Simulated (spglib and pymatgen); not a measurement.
Ce3Al: a form to analyse

This cell was written in a non-standard basis with a shifted origin.

```
CELL_PARAMETERS angstrom
     -5.57632     2.74832     2.48473
     -5.97623    -1.74555    -2.46175
      3.50886    -4.35856     3.67605
ATOMIC_POSITIONS crystal
  Al 0.98856 0.14607 0.83709
  Al 0.48856 0.64607 0.33709
  Ce 0.48856 0.14607 0.33709
  Ce 0.98856 0.14607 0.33709
  Ce 0.98856 0.64607 0.33709
  Ce 0.48856 0.64607 0.83709
  Ce 0.48856 0.14607 0.83709
  Ce 0.98856 0.64607 0.83709
```

Find the space group, the conventional cell and the occupied Wyckoff positions.

Cubic, point group m-3m, Pearson symbol cP4, Cu3Au type structure; the primitive cell holds 4 atoms. Sites, in one of the equivalent choices of origin:

Space group Pm-3m (No. 221); a = 4.734 Å, b = 4.734 Å, c = 4.734 Å, α = 90.00°, β = 90.00°, γ = 90.00°

```tsv
atom	site	symmetry	x	y	z
Ce	3c	4/mm.m	0.0000	0.5000	0.5000
Al	1a	m-3m	0.0000	0.0000	0.0000
```

The structure is the DFT-relaxed one (GGA, GGA+U or r2SCAN) of Materials Project entry mp-2413. (spglib and pymatgen; tolerance 0.01 Å.)
